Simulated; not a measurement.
# Random alloy of the MnP-type NiSi-NiGe line, x = 0.875 (64 atoms), relaxed: mesh and functional compared

After relaxation, how do forces and pressure change with k-mesh and functional?

Calculated with an electronic-structure code: Kohn-Sham DFT, PBE, PAW (set soft_2), plane waves; cutoff 420 eV, k-mesh 2×3×2, fermi-dirac smearing of 0.1 eV.

**The cell**

The cell holds 64 atoms: 32 Ni, 28 Ge and 4 Si. Its edges and angles: a = 10.783 Å, b = 6.893 Å, c = 11.645 Å, α = 90.0°, β = 90.0°, γ = 90.0°. It derives from SiNi (MnP-type NiSi-NiGe) and NiGe, repeated 2×2×2. MnP-type NiSi-NiGe: 64 atoms, 28 of 32 Si sites given to Ge at random, cell and internal coordinates interpolated linearly between the end members (Vegard's rule); not relaxed, displaced by a Gaussian of 0.02 Å. Lattice constants are starting values near those of PBE.

Cell and atoms were relaxed with PBE. The walk converged after 5 steps by the program's count, with a largest force component of 0.00610 eV/Å; it began at an r.m.s. force component of 0.32 eV/Å. The edges went from 10.783, 6.893, 11.645 to 10.836, 6.825, 11.721 Å, and the volume from 13.522 to 13.544 Å³ an atom (+0.2 %).

The input of the reference single point:

```yaml
crystal:
  lattice:
    - [10.83595, 0.00075, 0.00017]
    - [0.00048, 6.82459, -0.00021]
    - [0.00018, -0.00036, 11.72144]
  atoms:
    - { symbol: Ni, position: [0.00796, 0.13326, 0.09383] }
    - { symbol: Ni, position: [0.25229, 0.37605, 0.34211] }
    - { symbol: Ni, position: [0.49834, 0.36605, 0.39982] }
    - { symbol: Ni, position: [0.25372, 0.14339, 0.15387] }
    [... 58 atom lines left out ...]
    - { symbol: Ge, position: [0.90384, 0.87579, 0.70873] }
    - { symbol: Ge, position: [0.84359, 0.62569, 0.9567] }
kpoints:
  mp_grid: { grid: [2, 3, 2] }
hamiltonian:
  xc: pbe
scf:
  occupations: { method: fermi_dirac, width: 0.1 }
output:
  forces: true
  stress: true
  populations: true
  dos:
    method: { smearing: { sigma: 0.08 } }
    de: 0.05
    projected: { site_lists: { Ge: [Ge], Ni: [Ni], Si: [Si] } }
  eigenvalues: true
  write_density: true
  write_potential: true
  volumetric_format: npy
```

**Levels of theory**

Single points at the relaxed geometry:

| functional | k-mesh | pressure (GPa) | r.m.s. force component (eV/Å) | SCF cycles | time |
| --- | --- | --- | --- | --- | --- |
| PBE | 2×3×2 | -0.02 | 0.002 | 10 | 13 s |
| PBE | 3×4×3 | 0.05 | 0.009 | 10 | 20 s |
| r2SCAN | 2×3×2 | -4.99 | 0.057 | 19 | 14 s |
| PBEsol | 2×3×2 | -6.54 | 0.027 | 10 | 11 s |

Cutoffs: 420 eV for PBE and PBEsol; 500 eV for r2SCAN.

**Findings**

Every run has partly filled levels at the Fermi energy. Against the reference the pressure changes with r2SCAN by -5.0 GPa and PBEsol by -6.5 GPa; a negative change means a smaller volume than PBE would take. The denser mesh moves the energy by +4.4 meV/atom and the pressure by +0.07 GPa.

Limits: All single points share the geometry relaxed with PBE. One random arrangement of the atoms on their sites. The main run has no spin polarisation, so moments on Ni can't form in it, and no Hubbard term.

Wall times in the study that this comes from, which may hold more runs than are used here (SiNi8Ge7, 64 atoms), all on 1 × NVIDIA H100 80GB HBM3 with 6 threads of AMD EPYC 7R13 (Zen 3), shared host:

| run | level | k-mesh | cutoff | wall time |
| --- | --- | --- | --- | --- |
| SCF | PBE | 2×3×2 | 420 eV | 7.7 s |
| cell relaxation | PBE | 2×3×2 | 420 eV | 24 s |
| SCF and DOS | PBE | 2×3×2 | 420 eV | 13 s |
| SCF and DOS | PBE | 3×4×3 | 420 eV | 20 s |
| SCF and DOS | r2SCAN | 2×3×2 | 500 eV | 14 s |
| SCF and DOS | PBEsol | 2×3×2 | 420 eV | 11 s |

[Logs are printed without paths, hosts, clocks, repeated set-up lines and the standing remarks that a program may print on its own settings, such as how far it seeks lower states.]

[Hosts, paths, dates, database ids (printed as entryN), source tags and the programs' standing remarks are cut or masked in the printed files.]
